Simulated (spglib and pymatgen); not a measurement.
```yaml
crystal:
  lattice:
    - [7.76630, 0.00000, 0.00000]
    - [-3.88315, 6.72581, 0.00000]
    - [0.00000, 0.00000, 3.89488]
  atoms:
    - { symbol: Sm, position: [0.59049, 0.00000, 0.50000] }
    - { symbol: Sm, position: [0.40951, 0.40951, 0.50000] }
    - { symbol: Sm, position: [0.00000, 0.59049, 0.50000] }
    - { symbol: In, position: [0.25659, 0.00000, 0.00000] }
    - { symbol: In, position: [0.74341, 0.74341, 0.00000] }
    - { symbol: In, position: [0.00000, 0.25659, 0.00000] }
    - { symbol: Pd, position: [0.00000, 0.00000, 0.50000] }
    - { symbol: Pd, position: [0.33333, 0.66667, 0.00000] }
    - { symbol: Pd, position: [0.66667, 0.33333, 0.00000] }
```

Q: Compute the reciprocal basis b1, b2, b3 (a_i·b_j = 2π δ_ij).

A: rows in 1/Å:
```
0.8090  0.4671  0.0000
0.0000  0.9342  0.0000
0.0000  0.0000  1.6132
```

Zone volume 1.219 Å⁻³.

Q: Reduce the Γ-centred 12×12×12 Monkhorst–Pack mesh by symmetry and time reversal: how many points are left?

A: 133 of 1728.

Q: Which high-symmetry points and path would a band plot use?

A: Several could match; the one computed here: the path of Hinuma et al. (seekpath, lattice type hP2): Γ–M, M–K, K–Γ, Γ–A, A–L, L–H, H–A, L–M, H–K.

```tsv
point	k1	k2	k3
Γ	0.0000	0.0000	0.0000
M	0.5000	0.0000	0.0000
K	0.3333	0.3333	0.0000
A	0.0000	0.0000	0.5000
L	0.5000	0.0000	0.5000
H	0.3333	0.3333	0.5000
```

The structure is the DFT-relaxed one (GGA, GGA+U or r2SCAN) of Materials Project entry mp-982004. Worked out with spglib and pymatgen to 0.01 Å.
